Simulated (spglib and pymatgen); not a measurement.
Space group Immm (No. 71); a = 4.2425 Å, b = 9.7560 Å, c = 12.3567 Å, α = β = γ = 90.00°

| atom | site | symmetry | x | y | z |
|---|---|---|---|---|---|
| Er | 2a | mmm | 0.0000 | 0.0000 | 0.0000 |
| Er | 4i | mm2 | 0.0000 | 0.0000 | 0.3062 |
| Ga | 2d | mmm | 0.0000 | 0.5000 | 0.0000 |
| Ga | 8l | m.. | 0.0000 | 0.3701 | 0.3435 |
| Ga | 8l | m.. | 0.0000 | 0.2834 | 0.1373 |
| Pt | 4h | m2m | 0.0000 | 0.1929 | 0.5000 |

Question: Compute the powder pattern for Cu Kα radiation (λ = 1.54184 Å).

Answer: Simulated powder pattern, Cu Kα, λ = 1.54184 Å (kinematic, ideal powder, no thermal factors, no anomalous dispersion; the 30 strongest lines at most, above 1 %, up to 2θ = 90°):

```
2θ (°)  d (Å)  I/Imax (%)       hkl
------  -----  ----------  --------
11.56   7.657         4.7     (011)
14.34   6.178         9.1     (002)
22.15   4.013         8.3     (101)
22.86   3.891          12     (110)
23.23   3.829         8.9     (022)
28.38   3.145         7.8     (031)
28.81   3.099          10     (121)
34.76   2.581          12     (130)
35.16   2.552          31     (033)
35.52   2.528         100     (123)
36.85   2.439         6.0     (040)
37.16   2.419          19     (114)
37.77   2.382          30     (132)
42.32   2.135          12     (105)
42.62   2.121          34     (200)
43.42   2.084         6.9     (141)
43.97   2.059          19     (006)
45.81   1.981          12     (134)
47.16   1.927         9.2     (051)
51.56   1.773         8.8     (150)
56.40   1.631          16     (233)
59.83   1.546         5.3     (127)
60.19   1.538         8.6     (154)
62.90   1.478          13     (206)
65.43   1.426         6.8     (251)
69.35   1.355         8.7     (147)
70.03   1.344         6.4     (156)
73.40   1.290          12     (323)
81.78   1.178         5.0  (1 1 10)
86.29   1.127          11     (183)
```

Coordinates from mp-1105029 of the Materials Project (computed, not measured). (spglib and pymatgen; tolerance 0.01 Å.)
